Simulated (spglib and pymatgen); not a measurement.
Space group Pnma (No. 62); a = 6.8128 Å, b = 4.1758 Å, c = 7.1957 Å, α = β = γ = 90.00°

```
atom  site  symmetry       x       y       z
----  ----  --------  ------  ------  ------
Er      4c       .m.  0.4922  0.2500  0.2073
Ni      4c       .m.  0.1916  0.2500  0.9184
Ge      4c       .m.  0.1982  0.7500  0.0887
```

Question: Generate every atomic position in the conventional cell.

Answer: 12 atoms, in fractional coordinates:

| atom | x | y | z |
|---|---|---|---|
| Er | 0.0078 | 0.7500 | 0.7073 |
| Er | 0.4922 | 0.2500 | 0.2073 |
| Er | 0.5078 | 0.7500 | 0.7927 |
| Er | 0.9922 | 0.2500 | 0.2927 |
| Ni | 0.1916 | 0.2500 | 0.9184 |
| Ni | 0.3084 | 0.7500 | 0.4184 |
| Ni | 0.6916 | 0.2500 | 0.5816 |
| Ni | 0.8084 | 0.7500 | 0.0816 |
| Ge | 0.1982 | 0.7500 | 0.0887 |
| Ge | 0.3018 | 0.2500 | 0.5887 |
| Ge | 0.6982 | 0.7500 | 0.4113 |
| Ge | 0.8018 | 0.2500 | 0.9113 |

Structure: Materials Project mp-20676, relaxed with DFT. Worked out with spglib and pymatgen to 0.01 Å.
